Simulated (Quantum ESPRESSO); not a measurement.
Output of a Quantum ESPRESSO run (abridged):

```
     G-vector sticks info
     --------------------
     sticks:   dense  smooth     PW     G-vecs:    dense   smooth      PW
     Sum        1969    1585    451                58119    41655    6375

     bravais-lattice index     =            2
     lattice parameter (alat)  =      16.9673  a.u.
     unit-cell volume          =    1221.1724 (a.u.)^3
     number of atoms/cell      =           16
     number of atomic types    =            2
     number of electrons       =        24.00
     number of Kohn-Sham states=           16
     kinetic-energy cutoff     =      40.0000  Ry
     charge density cutoff     =     200.0000  Ry
     scf convergence threshold =      1.0E-10
     mixing beta               =       0.7000
     number of iterations used =            8  plain     mixing
     Exchange-correlation= SLA  PW   PSX  PSC
                           (   1   4  10   8   0   0   0)

     crystal axes: (cart. coord. in units of alat)
               a(1) = (  -0.500000   0.000000   0.500000 )
               a(2) = (   0.000000   0.500000   0.500000 )
               a(3) = (  -0.500000   0.500000   0.000000 )

     reciprocal axes: (cart. coord. in units 2 pi/alat)
               b(1) = ( -1.000000 -1.000000  1.000000 )
               b(2) = (  1.000000  1.000000  1.000000 )
               b(3) = ( -1.000000  1.000000 -1.000000 )

     ./al_pbesol_v1.uspp.F.UPF
     Pseudo is Ultrasoft + core correction, Zval =  3.0
     Using radial grid of  893 points,  3 beta functions with:
     Q(r) pseudized with  8 coefficients,  rinner =    0.900   0.900   0.900
                                                       0.900   0.900

     ./h_pbesol_v1.4.uspp.F.UPF
     Pseudo is Ultrasoft, Zval =  1.0
     Using radial grid of  615 points,  2 beta functions with:
     Q(r) pseudized with  8 coefficients,  rinner =    0.700

     atomic species   valence    mass     pseudopotential
     Al                3.00    26.98150     Al( 1.00)
     H                 1.00     1.00800     H ( 1.00)

     48 Sym. Ops., with inversion, found (24 have fractional translation)

   Cartesian axes

     site n.     atom                  positions (alat units)
         1        Al     tau(   1) = (  -0.3750000   0.1250000   0.3750000  )
         2        Al     tau(   2) = (  -0.3750000   0.3750000   0.1250000  )
         3        Al     tau(   3) = (  -0.1250000   0.3750000   0.3750000  )
         4        Al     tau(   4) = (  -0.1250000   0.1250000   0.1250000  )
         5        H      tau(   5) = (  -0.5000000   0.5000000   0.8050900  )
         6        H      tau(   6) = (  -0.2500000   0.2500000   0.0550900  )
         7        H      tau(   7) = (  -0.5000000   0.5000000   0.1949100  )
         8        H      tau(   8) = (  -0.2500000   0.2500000   0.4449100  )
         9        H      tau(   9) = (  -0.5000000   0.8050900   0.5000000  )
        10        H      tau(  10) = (  -0.2500000   0.0550900   0.2500000  )
        11        H      tau(  11) = (  -0.5000000   0.1949100   0.5000000  )
        12        H      tau(  12) = (  -0.2500000   0.4449100   0.2500000  )
        13        H      tau(  13) = (  -0.8050900   0.5000000   0.5000000  )
        14        H      tau(  14) = (  -0.0550900   0.2500000   0.2500000  )
        15        H      tau(  15) = (  -0.1949100   0.5000000   0.5000000  )
        16        H      tau(  16) = (  -0.4449100   0.2500000   0.2500000  )

     number of k points=    10
                       cart. coord. in units 2pi/alat
        k(    1) = (   0.0000000   0.0000000   0.0000000), wk =   0.0160000
        k(    2) = (  -0.2000000   0.2000000  -0.2000000), wk =   0.1280000
        k(    3) = (  -0.4000000   0.4000000  -0.4000000), wk =   0.1280000
        k(    4) = (   0.0000000   0.4000000   0.0000000), wk =   0.0960000
        k(    5) = (  -0.2000000   0.6000000  -0.2000000), wk =   0.3840000
        k(    6) = (   0.6000000  -0.2000000   0.6000000), wk =   0.3840000
        k(    7) = (   0.4000000   0.0000000   0.4000000), wk =   0.1920000
        k(    8) = (   0.0000000   0.8000000   0.0000000), wk =   0.0960000
        k(    9) = (   0.8000000   0.0000000   0.8000000), wk =   0.1920000
        k(   10) = (   0.6000000  -0.2000000   1.0000000), wk =   0.3840000

     Dense  grid:    58119 G-vectors     FFT dimensions: (  60,  60,  60)

     Smooth grid:    41655 G-vectors     FFT dimensions: (  60,  60,  60)

     Initial potential from superposition of free atoms

     starting charge      23.9905, renormalised to      24.0000

     Self-consistent Calculation

     iteration #  1     ecut=    40.00 Ry     beta= 0.70
     Davidson diagonalization with overlap
     ethr =  1.00E-02,  avg # of iterations =  2.9

     total energy              =     -40.40919505 Ry
     estimated scf accuracy    <       0.69259107 Ry

     iteration #  2     ecut=    40.00 Ry     beta= 0.70
     Davidson diagonalization with overlap
     ethr =  2.89E-03,  avg # of iterations =  1.0

     total energy              =     -40.44181018 Ry
     estimated scf accuracy    <       0.01550401 Ry

     iteration #  3     ecut=    40.00 Ry     beta= 0.70
     Davidson diagonalization with overlap
     ethr =  6.46E-05,  avg # of iterations = 12.3

     total energy              =     -40.44506228 Ry
     estimated scf accuracy    <       0.00037261 Ry

   [... 3 blocks of this kind left out ...]

     iteration #  7     ecut=    40.00 Ry     beta= 0.70
     Davidson diagonalization with overlap
     ethr =  4.94E-10,  avg # of iterations =  2.1

     total energy              =     -40.44512472 Ry
     estimated scf accuracy    <          6.6E-09 Ry

     iteration #  8     ecut=    40.00 Ry     beta= 0.70
     Davidson diagonalization with overlap
     ethr =  2.75E-11,  avg # of iterations =  2.5

     End of self-consistent calculation

          k = 0.0000 0.0000 0.0000 (  5161 PWs)   bands (ev):

    -9.2297  -4.9777  -4.9777  -4.9777  -4.9531  -4.0888  -4.0888  -4.0888
    -3.6424  -3.6424  -0.0549  -0.0549   3.2595   4.6608   4.6608   4.6608

          k =-0.2000 0.2000-0.2000 (  5213 PWs)   bands (ev):

    -9.0788  -6.2000  -5.2204  -5.2204  -4.5294  -3.9202  -3.9202  -3.3492
    -3.3492  -3.1884  -0.3738  -0.3738   3.6234   4.3876   5.0343   5.0343

   [... 8 blocks of this kind left out ...]

     highest occupied, lowest unoccupied level (ev):    -0.0549    3.0454

!    total energy              =     -40.44512472 Ry
     estimated scf accuracy    <          1.5E-11 Ry

     The total energy is the sum of the following terms:
     one-electron contribution =      -6.94708752 Ry
     hartree contribution      =       9.87257002 Ry
     xc contribution           =     -25.38807635 Ry
     ewald contribution        =     -17.98253088 Ry

     convergence has been achieved in   8 iterations

     Forces acting on atoms (cartesian axes, Ry/au):

     atom    1 type  1   force =    -0.00000000   -0.00000000    0.00000000
     atom    2 type  1   force =     0.00000000   -0.00000000    0.00000000
     atom    3 type  1   force =     0.00000000   -0.00000000    0.00000000
     atom    4 type  1   force =     0.00000000    0.00000000    0.00000000
     atom    5 type  2   force =    -0.00000000   -0.00000000   -0.00433655
     atom    6 type  2   force =    -0.00000000   -0.00000000   -0.00433655
     atom    7 type  2   force =     0.00000000    0.00000000    0.00433655
     atom    8 type  2   force =    -0.00000000   -0.00000000    0.00433655
     atom    9 type  2   force =     0.00000000   -0.00433655    0.00000000
     atom   10 type  2   force =     0.00000000   -0.00433655    0.00000000
     atom   11 type  2   force =    -0.00000000    0.00433655   -0.00000000
     atom   12 type  2   force =     0.00000000    0.00433655    0.00000000
     atom   13 type  2   force =     0.00433655   -0.00000000    0.00000000
     atom   14 type  2   force =     0.00433655    0.00000000    0.00000000
     atom   15 type  2   force =    -0.00433655    0.00000000    0.00000000
     atom   16 type  2   force =    -0.00433655    0.00000000    0.00000000

     Total force =     0.015022     Total SCF correction =     0.000001

          total   stress  (Ry/bohr**3)                   (kbar)     P=       12.90
   0.00008769  -0.00000000  -0.00000000           12.90       -0.00       -0.00
  -0.00000000   0.00008769   0.00000000           -0.00       12.90        0.00
  -0.00000000   0.00000000   0.00008769           -0.00        0.00       12.90

   JOB DONE.
```

Task: Write an input that gives this output.

Result: Other spellings and defaults could give the same log, and not every line can be read from it. The input that was run (DFT, PBEsol, plane waves, GBRV 1.5 ultrasoft (PBESOL) pseudopotentials):

```fortran
&control
    calculation = 'scf'
    prefix = 'run'
    outdir = './work'
    pseudo_dir = './'
    tprnfor = .true.
    tstress = .true.
/
&system
    ibrav = 2
    A = 8.9787000000
    nat = 16
    ntyp = 2
    ecutwfc = 40
    ecutrho = 200
    occupations = 'fixed'
    nbnd = 16
/
&electrons
    conv_thr = 1e-10
/
ATOMIC_SPECIES
Al    26.9815  al_pbesol_v1.uspp.F.UPF
H      1.0080  h_pbesol_v1.4.uspp.F.UPF
ATOMIC_POSITIONS crystal
Al    0.6250000000    0.1250000000    0.1250000000
Al    0.1250000000    0.1250000000    0.6250000000
Al    0.1250000000    0.6250000000    0.1250000000
Al    0.1250000000    0.1250000000    0.1250000000
H     0.8050900000    0.8050900000    0.1949100000
H     0.0550900000    0.0550900000    0.4449100000
H     0.1949100000    0.1949100000    0.8050900000
H     0.4449100000    0.4449100000    0.0550900000
H     0.1949100000    0.8050900000    0.8050900000
H     0.4449100000    0.0550900000    0.0550900000
H     0.8050900000    0.1949100000    0.1949100000
H     0.0550900000    0.4449100000    0.4449100000
H     0.8050900000    0.1949100000    0.8050900000
H     0.0550900000    0.4449100000    0.0550900000
H     0.1949100000    0.8050900000    0.1949100000
H     0.4449100000    0.0550900000    0.4449100000
K_POINTS automatic
5 5 5  0 0 0
```

The starting cell comes from a database of computed structures (which also holds hypothetical and non-ambient phases and stackings), without a prior relaxation at this level.
